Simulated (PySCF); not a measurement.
Constitutional and geometric isomers with formula C3H4O2. All species are isolated molecules in the gas phase. One relaxed conformer stands for each flexible species; it need not be the lowest. Strings in code marks are SMILES.

Level of theory: PBE-D3(BJ)/def2-TZVP // B3LYP-D3(BJ)/def2-TZVP run with PySCF. All candidates: neutral, multiplicity 1. Excitations are Tamm–Dancoff values on a coarser integration grid. The basis has no diffuse functions, so Rydberg states are missing or too high.

| Item | Value |
|---|---|
| S1 excitation (TDA) | 5.57 eV |
| T1 excitation (TDA) | 3.70 eV |
| brightest of the four lowest singlets (TDA) | 5.88 eV |

Name which member has these values.
A. `O/C=C1\CO1` (H–O–C–C torsion 180°)
B. `O=CCC=O` (O–C–C–C torsion -70°, C–C–C–O torsion -126°)
C. `C1=COCO1`
D. `O=C=CCO`

C, `C1=COCO1`. The others give `O/C=C1\CO1` (H–O–C–C torsion 180°): 4.67 eV, 4.22 eV, 6.75 eV; `O=C=CCO`: 3.69 eV, 3.31 eV, 6.35 eV; `O=CCC=O` (O–C–C–C torsion -70°, C–C–C–O torsion -126°): 3.68 eV, 3.01 eV, 5.09 eV
